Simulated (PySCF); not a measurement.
ClI3Si. Atoms are numbered in the order given.

```xyz
5

Cl     0.0000     0.0000     2.5492
Si     0.0000     0.0000     0.4787
I     -2.0126    -1.1620    -0.3147
I      0.0000     2.3239    -0.3147
I      2.0126    -1.1620    -0.3147
```
Charge 0, spin multiplicity 1.

Coordinates come from a PBE-D3(BJ)/def2-SVP optimisation. The def2 effective core potentials stand for the cores of I; spin–orbit coupling is left out.

Method: HF/def2-TZVP (PySCF).

The molecule is in vacuum.

The total energy is -1638.61169 hartree. The point group comes out as C3v, the highest occupied level is -10.23 eV and the lowest empty level is 0.62 eV. The orbital gap comes out as 10.85 eV, the dipole moment is 0.47 D and the quadrupole, principal values (traceless, Buckingham form, about the centre of nuclear charge) is -3.35, 1.68, 1.68 D·Å. The mean static polarisability is 126.1 bohr³ (18.69 Å³) and the polarisability, principal values comes out as 107.0, 135.7, 135.7 bohr³.
